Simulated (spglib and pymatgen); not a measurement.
```cif
data_Ho4O16P4
_chemical_formula_sum 'Ho4 P4 O16'
_space_group_name_H-M_alt 'I41/amd :1'
_space_group_IT_number 141
_space_group_name_Hall 'I 4bw 2bw -1bw'
_cell_length_a 6.84645
_cell_length_b 6.84645
_cell_length_c 6.00048
_cell_angle_alpha 90.000
_cell_angle_beta 90.000
_cell_angle_gamma 90.000
loop_
_atom_site_label
_atom_site_type_symbol
_atom_site_symmetry_multiplicity
_atom_site_Wyckoff_symbol
_atom_site_fract_x
_atom_site_fract_y
_atom_site_fract_z
_atom_site_occupancy
Ho1 Ho 4 b 0.00000 0.00000 0.50000 1
P1 P 4 a 0.00000 0.00000 0.00000 1
O1 O 16 h 0.17547 0.00000 0.15981 1
```

Problem. Describe the stacking of atomic layers parallel to (110) and the surface mesh of an ideal cut.

Solution. Surface mesh 5.695 Å × 5.695 Å, angle 116.4°, area 29.05 Å². The stacking repeats (up to a lateral shift) every 4.841 Å. Layers (atoms within 0.1 Å grouped), per mesh:

```csv
layer,height (Å),atoms,gap to next (Å)
1,0.00,Ho P,0.85
2,0.85,O2,0.72
3,1.57,O2,0.85
4,2.42,Ho P,0.85
5,3.27,O2,0.72
6,3.99,O2,0.85
```

The structure is the DFT-relaxed one (GGA, GGA+U or r2SCAN) of Materials Project entry mp-4104. By spglib and pymatgen, symprec 0.01 Å.
